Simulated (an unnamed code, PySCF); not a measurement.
This unnamed-code input computes a PBE0/def2-TZVPD energy:

Input for the unnamed code:
```yaml
crystal:
  periodic: [false, false, false]
  atoms:
    - {symbol: Na, position_ang: [-0.00000000, -0.00000000, -0.15683307]}
    - {symbol: H, position_ang: [0.00000000, 0.00000000, 1.72516373]}
basis:
  gaussian:
    orbitals: def2-TZVPD
hamiltonian:
  xc: {name: PBE0}
output: {forces: true}
```

**Question.** Write an input for the same energy in PySCF and say what it gives.

**Answer.** 
```python
from pyscf import gto, scf, dft

mol = gto.M(
    atom='''
    Na   -0.00000000   -0.00000000   -0.15683307
    H     0.00000000    0.00000000    1.72516373
    ''',
    basis='def2-tzvpd',
    charge=0,
    spin=0,
    verbose=4,
)

mf = dft.RKS(mol, xc='pbe0').density_fit(auxbasis='def2-universal-jkfit')
mf.grids.level = 3
mf.conv_tol = 1e-9
mf.max_cycle = 100
mf.max_memory = 1500
mf.kernel()
if not mf.converged:
    mf = mf.newton()
    mf.kernel(mf.make_rdm1())
mf.analyze()
```
It gives -162.74165 Eh, and the unnamed code -162.74162 Eh, a difference of 0.03 mEh, from the treatment of integrals and grids.
